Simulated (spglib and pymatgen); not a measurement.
## LaBi₂Au in P4/nmm

Space group P4/nmm, origin choice 1 (No. 129); a = 4.737 Å, b = 4.737 Å, c = 10.150 Å, α = 90.00°, β = 90.00°, γ = 90.00°

```
atom  site  symmetry       x       y       z
----  ----  --------  ------  ------  ------
La      2c       4mm  0.5000  0.0000  0.2334
Bi      2c       4mm  0.0000  0.5000  0.1862
Bi      2b      -4m2  0.5000  0.5000  0.5000
Au      2a      -4m2  0.0000  0.0000  0.0000
```

Problem. Decompose the zone-centre vibrations into irreducible representations and say which are IR or Raman active.

Solution. Point group 4/mmm, 8 atoms in the primitive cell, 24 modes. Γ = 2A1g + 2B1g + 4Eg + 4A2u + 4Eu. Acoustic: A2u + Eu. IR active: 3A2u + 3Eu. Raman active: 2A1g + 2B1g + 4Eg. Silent: none. (Labels as in phonopy's character tables, standard setting.)

The structure is the DFT-relaxed one (GGA, GGA+U or r2SCAN) of Materials Project entry mp-1078401. Analysis: spglib and pymatgen, 0.01 Å.
